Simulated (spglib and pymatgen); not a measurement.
**V$_{3}$GeN: one structure**

Here is the system:

```xyz
10
Lattice="1.5155 -5.0080 0.0000 1.5155 5.0080 0.0000 0.0000 0.0000 7.7470" Properties=species:S:1:pos:R:3 pbc="T T T"
V      1.5155    -4.6558     1.9367
V      1.5155     4.6558     5.8102
V      1.5155    -1.2789     3.5183
V      1.5155     1.2789     4.2287
V      1.5155     1.2789     7.3918
V      1.5155    -1.2789     0.3552
Ge     1.5155     2.4223     1.9367
Ge     1.5155    -2.4223     5.8102
N      0.0000     0.0000     3.8735
N      0.0000     0.0000     0.0000
```

Problem. What is the symmetry of this crystal? Give space group, standard cell and sites.

Solution. Orthorhombic, point group mmm, Pearson symbol oS20; the primitive cell holds 10 atoms. Sites, in one of the equivalent choices of origin:

Space group Cmcm (No. 63); a = 3.0310 Å, b = 10.0160 Å, c = 7.7470 Å, α = 90.00°, β = 90.00°, γ = 90.00°

```
atom  site  symmetry       x       y       z
----  ----  --------  ------  ------  ------
V       4c       m2m  0.0000  0.0352  0.7500
V       8f       m..  0.0000  0.6277  0.0458
Ge      4c       m2m  0.0000  0.2582  0.2500
N       4a     2/m..  0.0000  0.0000  0.0000
```

Coordinates from mp-1079695 of the Materials Project (computed, not measured). (spglib and pymatgen; tolerance 0.01 Å.)
